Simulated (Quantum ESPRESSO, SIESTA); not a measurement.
A SIESTA input for a self-consistent single point of NaAlF4 (P4/mmm, 6 atoms in the cell) (DFT, LDA PW92, numerical atomic orbitals DZP, PseudoDojo LDA standard norm-conserving potentials (rewritten from UPF to PSML)):

```
# files in the folder: Na.psml Al.psml F.psml (PseudoDojo LDA standard)
SystemName  NaAlF4
SystemLabel siesta

NumberOfAtoms                6
NumberOfSpecies              3
%block ChemicalSpeciesLabel
  1 11 Na
  2 13 Al
  3 9 F
%endblock ChemicalSpeciesLabel
LatticeConstant              1.0 Ang
%block LatticeVectors
     3.617880000    0.000000000    0.000000000
     0.000000000    3.617880000    0.000000000
     0.000000000    0.000000000    6.164090000
%endblock LatticeVectors
AtomicCoordinatesFormat      Ang
%block AtomicCoordinatesAndAtomicSpecies
     0.000000000    0.000000000    0.000000000  1
     1.808940000    1.808940000    3.082045000  2
     1.808940000    0.000000000    3.082045000  3
     0.000000000    1.808940000    3.082045000  3
     1.808940000    1.808940000    1.280466416  3
     1.808940000    1.808940000    4.883623584  3
%endblock AtomicCoordinatesAndAtomicSpecies

XC.functional                LDA
XC.authors                   PW92
PAO.BasisSize                DZP
PAO.EnergyShift              0.005 Ry
MeshCutoff                   400 Ry
%block kgrid.MonkhorstPack
    6   0   0  0.0
    0   6   0  0.0
    0   0   4  0.0
%endblock kgrid.MonkhorstPack
OccupationFunction           FD
ElectronicTemperature        10 K

MaxSCFIterations             150
SCF.Mixer.Method             Pulay
SCF.Mixer.Weight             0.2
SCF.Mixer.History            6
SCF.DM.Tolerance             1.0E-04
Diag.ParallelOverK           true
WriteForces                  true
```

### Question
Translate this input to Quantum ESPRESSO.

### Answer
One input that does it (others would too):

```fortran
&CONTROL
    calculation = 'scf'
    prefix = 'NaAlF4'
    outdir = './tmp/'
    pseudo_dir = './'
    verbosity = 'high'
    tprnfor = .true.
    tstress = .true.
/
&SYSTEM
    ibrav = 0
    nat = 6
    ntyp = 3
    ecutwfc = 40
    ecutrho = 200
    occupations = 'fixed'
    nbnd = 28
/
&ELECTRONS
    conv_thr = 1e-10
    mixing_beta = 0.4
/
ATOMIC_SPECIES
Na    22.9898  na_lda_v1.5.uspp.F.UPF
Al    26.9815  al_lda_v1.uspp.F.UPF
F     18.9984  f_lda_v1.4.uspp.F.UPF
CELL_PARAMETERS {angstrom}
   3.617880000     0.000000000     0.000000000
   0.000000000     3.617880000     0.000000000
   0.000000000     0.000000000     6.164090000
ATOMIC_POSITIONS {alat}
Na    0.000000000    0.000000000    0.000000000
Al    0.500000000    0.500000000    0.851892545
F     0.500000000    0.000000000    0.851892545
F     0.000000000    0.500000000    0.851892545
F     0.500000000    0.500000000    0.353927277
F     0.500000000    0.500000000    1.349857813
K_POINTS {automatic}
6 6 4  0 0 0
```

Basis, cutoffs, solver keys and any potentials are the target program's own. This input uses DFT, LDA (PZ), plane waves, GBRV 1.5 ultrasoft (LDA) pseudopotentials. LDA parametrisations can differ slightly between programs.

The starting cell comes from a database of computed structures (which also holds hypothetical and non-ambient phases and stackings), without a prior relaxation at this level.
